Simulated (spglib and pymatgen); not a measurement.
Space group C2/m (No. 12); a = 5.879 Å, b = 8.944 Å, c = 5.955 Å, α = 90.00°, β = 114.88°, γ = 90.00°

```
atom  site  symmetry       x       y       z
----  ----  --------  ------  ------  ------
Na      4h         2  0.5000  0.3274  0.5000
Na      2d       2/m  0.0000  0.5000  0.5000
Cu      4g         2  0.0000  0.3334  0.0000
Sb      2a       2/m  0.0000  0.0000  0.0000
O       8j         1  0.1966  0.1643  0.2265
O       4i         m  0.2459  0.5000  0.1682
```

Task: What layers does a cut along (011) meet, and what is the surface unit cell?

Result: Surface mesh 5.879 Å × 10.745 Å, angle 103.5°, area 61.43 Å². The stacking repeats (up to a lateral shift) every 2.312 Å. Layers (atoms within 0.1 Å grouped), per mesh:

```
layer  height (Å)    atoms  formal charge  gap to next (Å)
-----  ----------  -------  -------------  ---------------
1            0.02  Na O Cu             +1             0.28
2            0.29        O             -2             0.22
3            0.51        O             -2             0.29
4            0.80    Na Sb             +6             0.29
5            1.09        O             -2             0.22
6            1.30        O             -2             0.28
7            1.58  Cu O Na             +1             0.75
```

With formal charges Na +1, Cu +2, Sb +5, O -2: the layers are charged, but a repeat unit that starts at layer 1 has no dipole, Tasker type II (non-polar for that cut).

Structure: Materials Project mp-12860, relaxed with DFT. Analysis: spglib and pymatgen, 0.01 Å.
